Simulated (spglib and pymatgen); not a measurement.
Space group Cc (No. 9); a = 15.3562 Å, b = 8.9040 Å, c = 9.0793 Å, α = 90.00°, β = 123.44°, γ = 90.00°

| atom | site | symmetry | x | y | z |
|---|---|---|---|---|---|
| Na | 4a | 1 | 0.1891 | 0.1486 | 0.0612 |
| Na | 4a | 1 | 0.4928 | 0.1107 | 0.2356 |
| Na | 4a | 1 | 0.3286 | 0.5746 | 0.3210 |
| Sc | 4a | 1 | 0.1013 | 0.2469 | 0.5566 |
| Sc | 4a | 1 | 0.4021 | 0.2468 | 0.4516 |
| P | 4a | 1 | 0.1421 | 0.3903 | 0.2404 |
| P | 4a | 1 | 0.3598 | 0.1094 | 0.7630 |
| P | 4a | 1 | 0.4976 | 0.4543 | 0.2505 |
| O | 4a | 1 | 0.4177 | 0.3602 | 0.2618 |
| O | 4a | 1 | 0.0744 | 0.1524 | 0.7447 |
| O | 4a | 1 | 0.0584 | 0.3183 | 0.0630 |
| O | 4a | 1 | 0.4441 | 0.1825 | 0.9378 |
| O | 4a | 1 | 0.1165 | 0.3669 | 0.3787 |
| O | 4a | 1 | 0.3873 | 0.1271 | 0.6258 |
| O | 4a | 1 | 0.2471 | 0.3216 | 0.2948 |
| O | 4a | 1 | 0.2568 | 0.1862 | 0.7035 |
| O | 4a | 1 | 0.1472 | 0.5606 | 0.2190 |
| O | 4a | 1 | 0.3524 | 0.0604 | 0.2825 |
| O | 4a | 1 | 0.4377 | 0.5519 | 0.0859 |
| O | 4a | 1 | 0.0616 | 0.0497 | 0.4174 |

Compute the powder pattern for Cu Kα radiation (λ = 1.54184 Å).

Simulated powder pattern, Cu Kα, λ = 1.54184 Å (kinematic, ideal powder, no thermal factors, no anomalous dispersion; the 30 strongest lines at most, above 1 %, up to 2θ = 90°):

| 2θ (°) | I/Imax (%) | hkl |
|---|---|---|
| 13.82 | 71 | (200) |
| 13.94 | 22 | (-1 1 1) |
| 19.34 | 45 | (111) |
| 19.58 | 51 | (-2 0 2) |
| 22.79 | 20 | (-1 1 2) |
| 23.09 | 43 | (310) |
| 23.17 | 63 | (021) |
| 23.37 | 100 | (-3 1 2) |
| 23.48 | 37 | (002) |
| 24.59 | 15 | (-4 0 2) |
| 27.85 | 34 | (400) |
| 28.09 | 58 | (-2 2 2) |
| 30.83 | 72 | (311) |
| 30.93 | 24 | (130) |
| 30.97 | 47 | (-4 2 1) |
| 31.00 | 56 | (022) |
| 31.25 | 47 | (-3 1 3) |
| 34.95 | 45 | (-3 3 1) |
| 35.07 | 26 | (-6 0 2) |
| 42.29 | 16 | (-6 2 1) |
| 44.61 | 14 | (-1 3 3) |
| 45.25 | 15 | (-7 1 1) |
| 46.55 | 19 | (-2 2 4) |
| 47.20 | 25 | (620) |
| 47.37 | 24 | (042) |
| 50.69 | 18 | (422) |
| 50.88 | 15 | (133) |
| 51.41 | 16 | (-5 1 5) |
| 54.56 | 12 | (-3 5 1) |
| 73.81 | 12 | (-6 6 2)+(930) |

Structure: Materials Project mp-16956, relaxed with DFT. By spglib and pymatgen, symprec 0.01 Å.
